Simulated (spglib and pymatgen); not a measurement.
Total pair distribution g(r) of the ideal crystal, all pairs weighted alike, broadened by a Gaussian of σ = 0.08 Å:

(r (Å), g(r)): (2.3, 0.00); (2.4, 0.11); (2.5, 0.85); (2.6, 1.34); (2.7, 0.45); (2.8, 0.13); (2.9, 1.48); (3.0, 4.99); (3.1, 4.88); (3.2, 2.04); (3.3, 0.32); (3.4, 0.05); (3.5, 0.35); (3.6, 0.79); (3.7, 1.00); (3.8, 1.32); (3.9, 0.85); (4.0, 1.14); (4.1, 0.75); (4.2, 0.57); (4.3, 1.00); (4.4, 0.44); (4.5, 0.04); (4.6, 0.09); (4.7, 0.58); (4.8, 0.77); (4.9, 0.64); (5.0, 2.16); (5.1, 3.21); (5.2, 1.67); (5.3, 0.77); (5.4, 0.25); (5.5, 0.26); (5.6, 0.66); (5.7, 0.99); (5.8, 1.69); (5.9, 1.44); (6.0, 0.43)

Task: Which structure gives this pair distribution?
(A) HoGa3, P6₃/mmc (No. 194), a = b = 6.0756 Å, c = 9.3514 Å, α = β = 90.00°, γ = 120.00°
(B) HoHg, Pm-3m (No. 221), a = b = c = 3.6762 Å, α = β = γ = 90.00°
(C) HoAu, Pm-3m (No. 221), a = b = c = 3.5562 Å, α = β = γ = 90.00°
(D) HoGa, Cmcm (No. 63), a = 4.3010 Å, b = 10.7441 Å, c = 4.0248 Å, α = β = γ = 90.00°

Result: D, HoGa, Cmcm (No. 63), a = 4.3010 Å, b = 10.7441 Å, c = 4.0248 Å, α = β = γ = 90.00°

Other candidates: HoAu, DFT-relaxed, Materials Project mp-11245; HoHg, DFT-relaxed, Materials Project mp-1092; HoGa3, DFT-relaxed, Materials Project mp-1188285.

Structure: Materials Project mp-1018073, relaxed with DFT. Worked out with spglib and pymatgen to 0.01 Å.
